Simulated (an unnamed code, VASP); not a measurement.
# HfCl2 (2H-HfCl2, 1 layer) in two plane-wave programs

One calculation is typed for both programs; each brings its own data sets. How far apart do they land? The structure shown is the end of the unnamed-code relaxation below.

Main program and level: unnamed code; plane waves, with VASP 6.6.1 beside it; PBE.

## Step 1: The structure

The cell holds 3 atoms: 2 Cl and 1 Hf. Cell: a = 3.348 Å, b = 3.348 Å, c = 25.508 Å, α = 90.0°, β = 90.0°, γ = 120.0°. Vacuum lies along c.

Coordinates:

```cif
data_structure
_symmetry_space_group_name_H-M 'P 1'
_symmetry_Int_Tables_number 1
_cell_length_a 3.3483
_cell_length_b 3.3483
_cell_length_c 25.5085
_cell_angle_alpha 90.000
_cell_angle_beta 90.000
_cell_angle_gamma 120.000
_cell_volume 247.66
loop_
_atom_site_label
_atom_site_type_symbol
_atom_site_fract_x
_atom_site_fract_y
_atom_site_fract_z
_atom_site_occupancy
Cl1 Cl 0.33333 0.66667 0.43213 1
Cl2 Cl 0.33333 0.66667 0.56787 1
Hf3 Hf 0.00000 0.00000 0.50000 1
```

## Step 2: unnamed code: relaxation, PBE

The unnamed code runs on its default PAW (the set named soft_2) files.

This run makes the geometry at which the two programs are then compared.

Contents of input.yaml:

```yaml
crystal:
  lattice:
    - [3.5607, 0.0, 0.0]
    - [-1.78035, 3.0836566553, 0.0]
    - [0.0, 0.0, 25.5084534599]
  atoms:
    - { symbol: Cl, position: [0.3333333333, 0.6666666667, 0.4312295929] }
    - { symbol: Hf, position: [0.0, 0.0, 0.5] }
    - { symbol: Cl, position: [0.3333333333, 0.6666666667, 0.5687704071] }
kpoints:
  mp_grid: { grid: [12, 12, 1] }
hamiltonian:
  xc: pbe
scf:
  occupations: { method: fermi_dirac, width: 0.05 }
  convergence: { dr2_threshold: 1.0e-08 }
efield:
  axis: 3
  dipole_correction: true
  ramp_position: 0.97
  ramp_width: 0.04
relax:
  f_tol: 0.01
  cell: { fix: [c, alpha, beta] }
output:
  write_potential: true
  write_density: true
  volumetric_format: npy
```

Run with:

```sh
dft run input.yaml --threads 4 --pin off --max-ram 8192MiB --backend cpu --events-out ev --progress --plain --runs-dir out
```

Numbers of over 12 decimals in the logs are rounded to 6 here.

What it wrote:

```text
Warning: relax.cell: scf.convergence.dr2_threshold = 1e-8 eV is looser than the 3e-10 eV advised for a relaxation that steers and ends on the stress (1e-10 eV for each atom of the cell: 3). What an SCF threshold leaves in a stress goes as its square root, and in the free energy as the threshold itself, and one threshold admits the most on a small cell: [figures from the program's tests cut] Set scf.convergence.dr2_threshold to 3e-10 eV or tighter. The threshold is an SCF's pass mark: one that does not reach it within its budget of iterations ends unconverged, or closes short of it on a stop that the run arms, and scf.convergence.dr2_threshold's page says what that costs each kind of run
Engine: dft, aarch64-unknown-linux-gnu
Pseudopotentials: kind: paw
Pseudopotential: Cl, paw, valence charge 7, recommended cutoff 420 eV (normal), Cl.paw
Pseudopotential: Hf, paw, valence charge 26, recommended cutoff 420 eV (normal), Hf.paw
Functional definition: PBE
  parameter kappa = 0.804
  parameter beta = 0.066725
  exchange = pbe_x(kappa = kappa, mu = beta*pi^2/3)
  correlation = pbe_c(beta = beta)
Crystal: 3 atoms, lattice volume = 280.082 Å³
Basis set: ecut = 420 eV, 5395 PW (Γ), exchange–correlation on 48×48×360 points (8 copies of the dense FFT grid, shifted against one another)
Bands: 24, of which v1, the nominal top of the filled ones, is band 20 counted from 1 (19 counted from 0)
Symmetry: 6 space group operations
k-points: 19 of 144 (time reversal used)
Non-local potential: Cl, projectors of the file, l = 0: 2, l = 1: 2, l = 2: 2
Non-local potential: Hf, projectors of the file, l = 0: 3, l = 1: 2, l = 2: 2, l = 3: 3
PAW form: soft (Blöchl's): semilocal exchange-correlation on the pseudo side does not see the compensation charge
PAW one-centre angular grid: Cl, 110 points (default); XC on 64 Gauss nodes
PAW one-centre angular grid: Hf, 590 points (default); XC on 64 Gauss nodes
Initial density: superposition of atomic densities (neutral atoms: chi_scale 0, normalization atom), corrected by the library's trained network
Initial wavefunctions: pseudopotential atomic-orbital guess
Functional: x = pbe(κ = 0.804, μ = 0.219515), c = pbe(β = 0.066725)
SCF iter   1: F=—  HF=-17884.580421 eV  |F-HF|=—  |Δ(HF+E_count)|=         —  Δρ=2.34e-3  dr2=2.14e-2  ethr=1.77e-3  p=-0.000 e·Å  D=-1.45e-6 V/Å  ΔV_dip=0.00 eV  dr2_dipole=2.11e-8  V_vac-E_F(+/−)=3.78/3.78 eV  ⟨swp⟩=7.2  Hψ=2188  notcnv=0
efield: sawtooth ramp at fractional position 0.9700 (set: `efield.ramp_position`, or a place that a band, a saddle search or an elastic batch's reference lends), width 0.0400; the density the first Hamiltonian is built on has a dipole p = -0.000 e·Å; the dipole correction subtracts the counter field D = -1.45e-6 V/Å, which shifts the + side's vacuum level by +0.00 eV against the − side's; the planar-averaged density in the ramp window peaks in size at 2.8e-6 e/Å³
preconditioner: auto → none  [insulator: Δε(μ)=1.106 eV  Ē_g=12.396 eV  σ=0.050 eV  W_gap=1.00  n_scr=16 (ndim 8)  ℏωp=12.6 eV  f_vac=0.738  D(μ)=0.00/eV (n_scr^D=0)  ε∞_Penn≈2.0]
SCF iter   2: F=—  HF=-17884.580368 eV  |F-HF|=—  |Δ(HF+E_count)|=   5.28e-5  Δρ=1.19e-3  dr2=8.44e-3  ethr=5.36e-5  p=-0.000 e·Å  D=-8.40e-5 V/Å  ΔV_dip=0.00 eV  dr2_dipole=1.68e-7  V_vac-E_F(+/−)=3.53/3.52 eV  ⟨swp⟩=2.1  Hψ=996  notcnv=0
SCF iter   3: F=—  HF=-17884.580520 eV  |F-HF|=—  |Δ(HF+E_count)|=   1.52e-4  Δρ=6.63e-4  dr2=2.58e-3  ethr=2.11e-5  p=0.000 e·Å  D=9.73e-5 V/Å  ΔV_dip=-0.00 eV  dr2_dipole=2.57e-7  V_vac-E_F(+/−)=3.61/3.62 eV  ⟨swp⟩=2.0  Hψ=660  notcnv=0
SCF iter   4: F=—  HF=-17884.580718 eV  |F-HF|=—  |Δ(HF+E_count)|=   1.97e-4  Δρ=2.81e-4  dr2=2.72e-4  ethr=6.45e-6  p=-0.000 e·Å  D=-8.71e-5 V/Å  ΔV_dip=0.00 eV  dr2_dipole=1.96e-7  V_vac-E_F(+/−)=3.54/3.54 eV  ⟨swp⟩=2.0  Hψ=575  notcnv=0
SCF iter   5: F=—  HF=-17884.580922 eV  |F-HF|=—  |Δ(HF+E_count)|=   2.04e-4  Δρ=8.19e-5  dr2=3.51e-5  ethr=6.81e-7  p=0.001 e·Å  D=3.97e-4 V/Å  ΔV_dip=-0.01 eV  dr2_dipole=4.18e-6  V_vac-E_F(+/−)=3.50/3.51 eV  ⟨swp⟩=2.0  Hψ=597  notcnv=0
SCF iter   6: F=—  HF=-17884.580952 eV  |F-HF|=—  |Δ(HF+E_count)|=   3.04e-5  Δρ=4.41e-5  dr2=3.19e-5  ethr=8.77e-8  p=-0.001 e·Å  D=-4.98e-4 V/Å  ΔV_dip=0.01 eV  dr2_dipole=6.65e-6  V_vac-E_F(+/−)=3.50/3.49 eV  ⟨swp⟩=2.3  Hψ=828  notcnv=0
SCF iter   7: F=—  HF=-17884.580949 eV  |F-HF|=—  |Δ(HF+E_count)|=   3.16e-6  Δρ=1.54e-5  dr2=1.86e-6  ethr=7.98e-8  p=-0.000 e·Å  D=-1.14e-4 V/Å  ΔV_dip=0.00 eV  dr2_dipole=3.52e-7  V_vac-E_F(+/−)=3.50/3.49 eV  ⟨swp⟩=2.0  Hψ=528  notcnv=0
[...]
efield: sawtooth ramp at fractional position 0.9700 (set: `efield.ramp_position`, or a place that a band, a saddle search or an elastic batch's reference lends), width 0.0400; the density the first Hamiltonian is built on has a dipole p = 0.000 e·Å; the dipole correction subtracts the counter field D = 4.02e-6 V/Å, which shifts the + side's vacuum level by -0.00 eV against the − side's; the planar-averaged density in the ramp window peaks in size at 9.6e-8 e/Å³
[...]
Initial wavefunctions: pseudopotential atomic-orbital guess (no wavefunctions were taken with the density)
iter 1 solved again at ethr=3.49e-8 eV; its pass at ethr=3.10e-3 eV (dr2=1.40e-5 eV) is discarded
SCF iter   1: F=—  HF=-17884.894860 eV  |F-HF|=—  |Δ(HF+E_count)|=         —  Δρ=3.64e-5  dr2=3.84e-7  ethr=3.49e-8  p=-0.000 e·Å  D=-3.51e-6 V/Å  ΔV_dip=0.00 eV  dr2_dipole=2.27e-10  V_vac-E_F(+/−)=3.26/3.26 eV  ⟨swp⟩=5.0  Hψ=4054  notcnv=0
efield: sawtooth ramp at fractional position 0.9700 (set: `efield.ramp_position`, or a place that a band, a saddle search or an elastic batch's reference lends), width 0.0400; the density the first Hamiltonian is built on has a dipole p = -0.000 e·Å; the dipole correction subtracts the counter field D = -3.51e-6 V/Å, which shifts the + side's vacuum level by +0.00 eV against the − side's; the planar-averaged density in the ramp window peaks in size at 9.5e-8 e/Å³
preconditioner: auto → none  [insulator: Δε(μ)=1.055 eV  Ē_g=12.792 eV  σ=0.050 eV  W_gap=1.00  n_scr=16 (ndim 8)  ℏωp=13.3 eV  f_vac=0.737  D(μ)=0.00/eV (n_scr^D=0)  ε∞_Penn≈2.1]
SCF iter   2: F=—  HF=-17884.894796 eV  |F-HF|=—  |Δ(HF+E_count)|=   6.40e-5  Δρ=2.88e-5  dr2=1.11e-6  ethr=9.59e-10  p=0.000 e·Å  D=5.60e-6 V/Å  ΔV_dip=-0.00 eV  dr2_dipole=1.05e-9  V_vac-E_F(+/−)=3.26/3.26 eV  ⟨swp⟩=3.7  Hψ=1158  notcnv=0
SCF iter   3: F=—  HF=-17884.894795 eV  |F-HF|=—  |Δ(HF+E_count)|=   2.29e-7  Δρ=1.22e-5  dr2=2.03e-7  ethr=9.59e-10  p=-0.000 e·Å  D=-1.03e-5 V/Å  ΔV_dip=0.00 eV  dr2_dipole=2.54e-9  V_vac-E_F(+/−)=3.26/3.26 eV  ⟨swp⟩=2.0  Hψ=836  notcnv=0
SCF iter   4: F=—  HF=-17884.894795 eV  |F-HF|=—  |Δ(HF+E_count)|=   9.12e-8  Δρ=6.76e-6  dr2=2.08e-7  ethr=5.07e-10  p=0.000 e·Å  D=1.97e-5 V/Å  ΔV_dip=-0.00 eV  dr2_dipole=1.12e-8  V_vac-E_F(+/−)=3.26/3.26 eV  ⟨swp⟩=2.8  Hψ=830  notcnv=0
SCF iter   5: F=—  HF=-17884.894795 eV  |F-HF|=—  |Δ(HF+E_count)|=   1.86e-8  Δρ=2.97e-6  dr2=1.79e-8  ethr=5.07e-10  p=-0.000 e·Å  D=-1.02e-5 V/Å  ΔV_dip=0.00 eV  dr2_dipole=2.52e-9  V_vac-E_F(+/−)=3.26/3.26 eV  ⟨swp⟩=2.0  Hψ=580  notcnv=0
SCF iter   6: F=-17884.894795 eV  HF=-17884.894795 eV  |F-HF|=1.92e-9  |Δ(HF+E_count)|=   3.86e-9  Δρ=1.71e-6  dr2=5.69e-9  ethr=2.50e-11  p=0.000 e·Å  D=5.02e-6 V/Å  ΔV_dip=-0.00 eV  dr2_dipole=8.60e-10  V_vac-E_F(+/−)=3.26/3.26 eV  ⟨swp⟩=11.2  Hψ=3453  notcnv=0
SCF 6 converged in 6 iterations: F = -17884.894795 eV  dr2 = 5.69e-9
relax step   6: F+E_penalty+E_count = -17884.89479542 eV  Δ(F+E_penalty+E_count) = +6.618e-4 eV  max|allowed force component| = 3.368e-3 eV/Å  Δτ_max = 0.0000 Å  P = +0.006 GPa  Ω = 247.664 Å³  fix = [c, alpha, beta]  reactions: c +0.008 GPa  stress off target by 5.47e-3 GPa on what of the cell is left free  SCF on the basis re-selected at this cell (its energy is not comparable with the rows above)  (6 SCF iters)
basis re-selected at this cell: Δ(F+E_penalty+E_count) = +6.618e-4 eV, ΔP = -0.000 GPa vs the last step (what re-selecting the basis moved, of the pressure what is left beyond the Pulay correction that the steps carried, after the strain that the cell walked since its last selection, with what the two solves' SCF thresholds leave and, on support functions, any second-order correction that the steps lacked; it is no m [...]
SCF converged after 6 iterations
Free energy (F): -17884.894795 eV
Harris-Foulkes:  -17884.894795 eV  (|F-HF|=1.92e-9)
Internal energy: -17884.894793 eV  (E = F + TS)
E sigma→0 (E₀):  -17884.894794 eV
Entropy (-TS):   -0.000003 eV (-0.001 meV/atom)
Fermi energy:    0.709896 eV
Dipole field:    D = -0.000030 V/Å  (p = -0.000042 e·Å, saw-weighted, corrected)
Work function:   Φ+ = 3.2616 eV   Φ− = 3.2608 eV
Levels:          The Fermi level and band energies are counted from a zero that moves with the ramp; work functions are not
--- Per-component energies (eV) ---
  E_band       = -629.387531
  E_kinetic    = 746.100510
  E_local      = -51734.391474  (includes V_loc(G=0)·N_el)
  E_nonlocal   = -1187.971864
  E_hartree    = 25311.664951
  E_xc         = -513.998408
  E_vxc        = -510.230483  (∫ρ·V_xc dr)
  E_paw        = -8244.340596  (= ΣΔE_a)
  E_vpaw       = 1433.779502  (= ΣTr[D̂ρ^β])
  E_aug_tail   = 0.000177  (compensation charges beyond the density's cutoff)
  E_efield     = 0.000000  (sawtooth field / dipole correction)
  E_vefield    = 0.000310  (∫n·V_field dr)
  E_ewald      = 17738.041911
  E_smearing   = -0.000003  (= −TS)
  E_closure    = -0.000000  (closes the sum)
  Σ components = -17884.894795   (vs F -17884.894795, Δ=0.00e0)
--- Forces (eV/Å), atoms counted from 1 ---
  atom   1  Cl    -0.00000000    -0.00000000    -0.00336261
  atom   2  Hf    -0.00000000    -0.00000000     0.00001101
  atom   3  Cl     0.00000000    -0.00000000     0.00336822
  max |Σ_I F_I| component: 1.66e-5 eV/Å
--- Stress (GPa, compression-positive) ---
        0.005469       0.000000      -0.000000
        0.000000       0.005469       0.000000
       -0.000000       0.000000       0.007517
  P = ⅓ Tr σ = 0.0062 GPa (0.062 kbar)
--- Band table (eV; the first three rows and the last of 19) ---
  k-point 0: bands = [... 16 lower, -4.4448, -4.1920, -4.1920, -0.5710, 1.5921, 1.5921, 2.0251, 2.5943]
  k-point 1: bands = [... 16 lower, -4.4463, -4.3691, -4.2782, -0.5479, 1.4530, 1.6944, 2.3873, 2.4968]
  k-point 2: bands = [... 16 lower, -4.7698, -4.4986, -4.4569, -0.5653, 1.3174, 2.0170, 2.4341, 2.9727]
  k-point 18: bands = [... 16 lower, -6.0696, -5.8298, -5.3338, 0.2424, 2.6638, 2.7941, 3.2422, 4.4764]
--- Relaxed structure (5 steps of the walk, 5 accepted, 1 SCFs on fresh bases) ---
  F+E_penalty+E_count = -17884.89479542 eV   max|allowed force component| = 3.368e-3 eV/Å   (the final SCF, on the basis selected at the relaxed cell)
  cell:  # Å, volume = 247.6642 Å³
    - [3.348299, 0.0, 0]
    - [-1.674150, 2.899712, 0]
    - [0, 0, 25.5084534599]
  atoms:
    - { symbol: Cl, position: [0.333333, 0.666667, 0.432128] }
    - { symbol: Hf, position: [0, -2.8783559898885975e-17, 0.500000] }
    - { symbol: Cl, position: [0.333333, 0.666667, 0.567872] }
```

Run time: 14 s. Hardware: 4 threads of Arm Neoverse V2, shared host; peak memory 0.56 GiB.

## Step 3: VASP: single point, PBE

The same cell, functional, mesh and smearing now go to VASP, with its own data sets.

Lines of VASP's logs that name or quote its potential files are left out.

Contents of INCAR:

```
SYSTEM = HfCl2
PREC = Accurate
ENCUT = 500
EDIFF = 1E-06
NELM = 120
ISMEAR = -1
SIGMA = 0.05
LREAL = .FALSE.
ALGO = Normal
GGA = PE
NBANDS = 18
LASPH = .TRUE.
LORBIT = 11
LWAVE = .FALSE.
LCHARG = .FALSE.
ISIF = 2
LDIPOL = .TRUE.
IDIPOL = 3
DIPOL = 0.5 0.5 0.5
LVHAR = .TRUE.
GGA_COMPAT = .FALSE.
EFERMI = MIDGAP
NELMDL = -8
```

Contents of POSCAR:

```
HfCl2
1.0
    3.3482991245      0.0000000000      0.0000000000
   -1.6741495622      2.8997121013      0.0000000000
    0.0000000000      0.0000000000     25.5084534599
Cl Hf
2 1
Direct
    0.3333333333      0.6666666667      0.4321276014
    0.3333333333      0.6666666667      0.5678724762
    0.0000000000      0.0000000000      0.4999999224
```

Contents of KPOINTS:

```
Automatic mesh
0
Gamma
12 12 1
0 0 0
```

PAW data sets: Cl and Hf_pv (PBE family, release 64).

Run with:

```sh
mpirun -np 1 vasp_std
```

What it wrote:

```text
[banner, memory and clock lines left out]
running    1 mpi-ranks, on    1 nodes
 distrk:  each k-point on    1 cores,    1 groups
 distr:  one band on    1 cores,    1 groups

 POSCAR found type information on POSCAR ClHf
 POSCAR found :  2 types and       3 ions
 LDA part: xc-table for (Slater+PW92), standard interpolation
 POSCAR, INCAR and KPOINTS ok, starting setup
 FFT: planning ... GRIDC
 FFT: planning ... GRID_SOFT
 FFT: planning ... GRID
 WAVECAR not read
 entering main loop
       N       E                     dE             d eps       ncg     rms          rms(c)
DAV:   1     0.147041316159E+03    0.14704E+03   -0.10365E+04   836   0.967E+02
DAV:   2    -0.901371351042E+00   -0.14794E+03   -0.14523E+03   958   0.195E+02
DAV:   3    -0.184614542748E+02   -0.17560E+02   -0.17490E+02   890   0.676E+01
DAV:   4    -0.187761239698E+02   -0.31467E+00   -0.31378E+00   984   0.105E+01
DAV:   5    -0.187819069583E+02   -0.57830E-02   -0.57792E-02   940   0.145E+00
DAV:   6    -0.187821114725E+02   -0.20451E-03   -0.20450E-03   956   0.273E-01
DAV:   7    -0.187821201686E+02   -0.86961E-05   -0.86958E-05   966   0.543E-02
DAV:   8    -0.187821205695E+02   -0.40092E-06   -0.40111E-06   974   0.119E-02    0.434E+01
DAV:   9    -0.182812377284E+02    0.50088E+00   -0.96590E-01   864   0.544E+00    0.275E+01
DAV:  10    -0.182037271811E+02    0.77511E-01   -0.93069E-01   872   0.560E+00    0.227E+00
DAV:  11    -0.181778851391E+02    0.25842E-01   -0.15084E-01   758   0.239E+00    0.107E+00
DAV:  12    -0.181776810834E+02    0.20406E-03   -0.50418E-03   950   0.480E-01    0.539E-01
DAV:  13    -0.181767105511E+02    0.97053E-03   -0.13881E-03   926   0.186E-01    0.527E-01
DAV:  14    -0.181759650498E+02    0.74550E-03   -0.63717E-04   936   0.131E-01    0.177E-01
[...]
DAV:  18    -0.181764133263E+02   -0.13492E-03   -0.17509E-05   860   0.178E-02    0.871E-03
DAV:  19    -0.181764495549E+02   -0.36229E-04   -0.13896E-06   834   0.465E-03    0.284E-03
DAV:  20    -0.181765178379E+02   -0.68283E-04   -0.45426E-06   778   0.532E-03    0.765E-03
DAV:  21    -0.181765422064E+02   -0.24368E-04   -0.85368E-07   776   0.238E-03    0.738E-03
DAV:  22    -0.181765643551E+02   -0.22149E-04   -0.14894E-06   718   0.260E-03    0.187E-03
DAV:  23    -0.181765691439E+02   -0.47888E-05   -0.28338E-07   754   0.128E-03    0.435E-04
DAV:  24    -0.181765708006E+02   -0.16566E-05   -0.71217E-08   666   0.625E-04    0.288E-04
DAV:  25    -0.181765713549E+02   -0.55433E-06   -0.22262E-08   600   0.324E-04
   1 F= -.18176571E+02 E0= -.18176570E+02  d E =-.289381E-05
```

Hardware: 1 MPI rank of Intel Xeon Platinum 8488C (Sapphire Rapids), shared host.

(Part 1 of 2 ends here.)

[Lines on the potential files, build, host, timing and source positions are cut from VASP's logs without a mark.]

[Logs are printed without paths, hosts, clocks, repeated set-up lines and the standing remarks that a program may print on its own settings, such as how far it seeks lower states.]

[Hosts, paths, dates, database ids (printed as entryN), source tags and the programs' standing remarks are cut or masked in the printed files.]

[VASP runs that did not converge can be left out without a line of their own.]
